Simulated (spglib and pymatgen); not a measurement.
Space group C2/m (No. 12); a = 10.3267 Å, b = 8.0129 Å, c = 7.0325 Å, α = γ = 90.00°, β = 122.07°

| atom | site | symmetry | x | y | z |
|---|---|---|---|---|---|
| Ba | 4i | m | 0.2167 | 0.0000 | 0.3182 |
| H | 8j | 1 | 0.4531 | 0.1036 | 0.1792 |
| C | 8j | 1 | 0.1394 | 0.0979 | 0.7605 |
| O | 8j | 1 | 0.4120 | 0.3324 | 0.1305 |
| O | 8j | 1 | 0.3110 | 0.3307 | 0.3491 |
| O | 4i | m | 0.4767 | 0.0000 | 0.2690 |

### Question
List all atoms of the conventional cell.

### Answer
40 atoms, in fractional coordinates:

```
atom       x       y       z
----  ------  ------  ------
Ba    0.2167  0.0000  0.3182
Ba    0.2833  0.5000  0.6818
Ba    0.7167  0.5000  0.3182
Ba    0.7833  0.0000  0.6818
H     0.0469  0.3964  0.8208
H     0.0469  0.6036  0.8208
H     0.4531  0.1036  0.1792
H     0.4531  0.8964  0.1792
H     0.5469  0.1036  0.8208
H     0.5469  0.8964  0.8208
H     0.9531  0.3964  0.1792
H     0.9531  0.6036  0.1792
C     0.1394  0.0979  0.7605
C     0.1394  0.9021  0.7605
C     0.3606  0.4021  0.2395
C     0.3606  0.5979  0.2395
C     0.6394  0.4021  0.7605
C     0.6394  0.5979  0.7605
C     0.8606  0.0979  0.2395
C     0.8606  0.9021  0.2395
O     0.0880  0.1676  0.8695
O     0.0880  0.8324  0.8695
O     0.4120  0.3324  0.1305
O     0.4120  0.6676  0.1305
O     0.5880  0.3324  0.8695
O     0.5880  0.6676  0.8695
O     0.9120  0.1676  0.1305
O     0.9120  0.8324  0.1305
O     0.1890  0.1693  0.6509
O     0.1890  0.8307  0.6509
O     0.3110  0.3307  0.3491
O     0.3110  0.6693  0.3491
O     0.6890  0.3307  0.6509
O     0.6890  0.6693  0.6509
O     0.8110  0.1693  0.3491
O     0.8110  0.8307  0.3491
O     0.0233  0.5000  0.7310
O     0.4767  0.0000  0.2690
O     0.5233  0.0000  0.7310
O     0.9767  0.5000  0.2690
```

Coordinates from mp-644226 of the Materials Project (computed, not measured). By spglib and pymatgen, symprec 0.01 Å.
